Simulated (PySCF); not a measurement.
Gas-phase reaction: 3 C4H10 (isobutane) = 4 C3H6 (propylene) + 6 H

Energies from PySCF, thermal terms from the rigid-rotor harmonic-oscillator model, ideal gas at 1 bar. Table values come from the NASA 1993 polynomials. † marks an energy on the PBE0/def2-TZVP geometry and frequencies. Open shells (unrestricted): H (multiplicity 2); the rest are closed-shell singlets.

HF/def2-TZVP† gives ΔH°(298 K) = 1413.1 kJ.

Problem. What does LDA/def2-TZVP† give, and where does the table lie?

Solution. LDA/def2-TZVP†: 1969.2 kJ. Table: 1791.8 kJ.
